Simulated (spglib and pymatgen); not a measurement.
A powder of K2RhF6 is trigonal.

Simulated powder pattern, Cu Kα, λ = 1.54184 Å (kinematic, ideal powder, no thermal factors, no anomalous dispersion; the 18 strongest lines at most, above 1 %, up to 2θ = 90°):

```
2θ (°)  I/Imax (%)
------  ----------
17.98           64
19.27           24
26.47          100
31.41           45
37.12           18
41.53           73
43.35           26
48.85          7.3
52.99           26
54.51           30
55.93          8.1
64.28           17
65.56           18
69.55           11
72.01           10
72.51          8.4
80.66          7.7
81.91          7.9
```

### Question
Index the lines and give the lattice centring and cell parameters.

### Answer
Centring P, a = 5.6953 Å, b = 5.6953 Å, c = 4.6070 Å, α = 90.00°, β = 90.00°, γ = 120.00°. Lines: 17.98° (1 0 -1 0), 19.27° (0001), 26.47° (1 0 -1 1)+(0 1 -1 1), 31.41° (1 1 -2 0), 37.12° (1 1 -2 1), 41.53° (0 2 -2 1)+(2 0 -2 1), 43.35° (0 1 -1 2)+(1 0 -1 2), 48.85° (2 1 -3 0), 52.99° (2 1 -3 1)+(1 2 -3 1), 54.51° (2 0 -2 2)+(0 2 -2 2), 55.93° (3 0 -3 0), 64.28° (1 2 -3 2)+(2 1 -3 2), 65.56° (2 2 -4 0), 69.55° (1 1 -2 3), 72.01° (1 3 -4 1)+(3 1 -4 1), 72.51° (2 0 -2 3)+(0 2 -2 3), 80.66° (4 0 -4 1)+(0 4 -4 1), 81.91° (3 1 -4 2)+(1 3 -4 2). The structure behind the pattern has space group P-3m1 (No. 164); the lines alone need not fix it.

Structure: Materials Project mp-8018, relaxed with DFT. By spglib and pymatgen, symprec 0.01 Å.
